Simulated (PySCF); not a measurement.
Gas-phase reaction: GeF2 + GeH2F2 + 2 F = 2 GeHF3

Energies from PySCF (xtb for GFN2), thermal terms from the rigid-rotor harmonic-oscillator model, ideal gas at 1 bar. † marks an energy on the PBE0/def2-TZVP geometry and frequencies; other levels use their own. CCSD(T) freezes the core. 6-31G* has spherical d functions here. Open shells (unrestricted): F (multiplicity 2, electronic degeneracy 6); the rest are closed-shell singlets. GFN2 has no spin-polarisation term. Spin-orbit splitting is ignored; it lowers the true energy and changes the entropy of F. B3LYP is the form with VWN-RPA correlation. Ge: all electrons, no relativistic terms. GeH2F2, GeHF3: computed as isolated molecules; such fragments, hydroxides, amides, oligomers or adducts are transient or little studied in the gas. CCSD(T) isn't extrapolated to the basis-set limit; its ΔH°(298 K) is -808.7 kJ in def2-SVP and -855.3 kJ in def2-TZVPP. The harmonic model lacks anharmonicity and excited electronic states, which grow with temperature; levels with a mode under 35 cm⁻¹ are left out.

| level | ΔE electronic, kJ | ΔH°(298 K), kJ | ΔS°(298 K), J/K | ΔG°(2500 K), kJ |
|---|---|---|---|---|
| B3LYP/6-31G* | -820 | -810 | -280 | -119 |
| B3LYP/def2-TZVP† | -819 | -810 | -280 | -117 |
| BLYP/def2-TZVP† | -818 | -809 | -280 | -116 |
| CCSD(T)/def2-TZVPP† | -865 | -855 | -280 | -162 |
| GFN2-xTB | -625 | -619 | -268 | 34 |
| M06-2X/def2-TZVP† | -900 | -891 | -280 | -198 |
| PBE/def2-TZVP† | -864 | -855 | -280 | -162 |
| LDA/def2-TZVP† | -1025 | -1016 | -280 | -323 |
ΔH° is lowest at LDA/def2-TZVP† and highest at GFN2-xTB. No reference value is set beside these.
